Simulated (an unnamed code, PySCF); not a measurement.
C2H6As (SMILES C[As]C), doublet, at a GFN2-xTB geometry. Base run: CASSCF(5,4)/STO-3G run with PySCF.

The PySCF input:
```python
from pyscf import gto, scf, mcscf
import numpy

mol = gto.M(
    atom='''
C     1.422297   -0.263667    0.852385
As    0.020967    0.119850   -0.485663
C    -1.491847   -0.133885    0.758601
H     1.302595   -1.268140    1.257220
H     2.412936   -0.189888    0.409550
H     1.365043    0.440782    1.681637
H    -1.488044   -1.143858    1.167411
H    -2.441553    0.026308    0.253322
H    -1.425595    0.565064    1.591828
''',
    basis='sto-3g',
    charge=0,
    spin=1,
    verbose=4,
)

mf = scf.ROHF(mol)
mf.kernel()
mc = mcscf.CASSCF(mf, 4, 5)
mc.fix_spin_(ss=0.75)
mc.kernel()
occ = numpy.linalg.eigvalsh(mc.fcisolver.make_rdm1(mc.ci, mc.ncas, mc.nelecas))[::-1]
ss = mc.fcisolver.spin_square(mc.ci, mc.ncas, mc.nelecas)[0]
print('natural occupations', occ.round(4), ' <S^2>', round(ss, 4))
```

Programs used: unnamed code, PySCF; a row that names a program was run with it.

Each row names what was changed in the base input (with any setting that the change needs).

```tsv
change	ΔE vs base (mEh)	natural occupations	<S^2> of the state	outcome
base	0.000	2.00 1.97 1.00 0.03	0.75	converged
active space = 7 electrons, 9 orbitals	-36.559	1.98 1.97 1.97 1.00 0.03 0.03 0.02 0.00 0.00	0.75	converged
active space = 9 electrons, 7 orbitals	-	-	-	not converged
conv_tol = 1e-5	1.337	2.00 1.97 1.00 0.03	0.75	converged
active space = 7 electrons, 7 orbitals	-35.049	1.98 1.97 1.97 1.00 0.03 0.03 0.02	0.75	converged
code = unnamed; correction = SC-NEVPT2, all electrons	-118.0	-	-	converged
solver = newton	6.967	1.99 1.99 1.00 0.02	0.75	converged
state_average = 2 states	1.186	-	-	converged
fix_spin_ = off	0.000	2.00 1.97 1.00 0.03	0.75	converged
active space = 3 electrons, 4 orbitals	1.667	1.97 1.00 0.03 0.00	0.75	converged
code = unnamed	0.012	-	-	converged
```

Active orbitals are taken around the Fermi level unless the row says otherwise; CASSCF can end in different local minima, and two programs can end on different orbitals. State-averaged rows give the lowest state.

Open shells are given as the SCF converged; they aren't shown to be the lowest states, and a large step between rows can be another state.
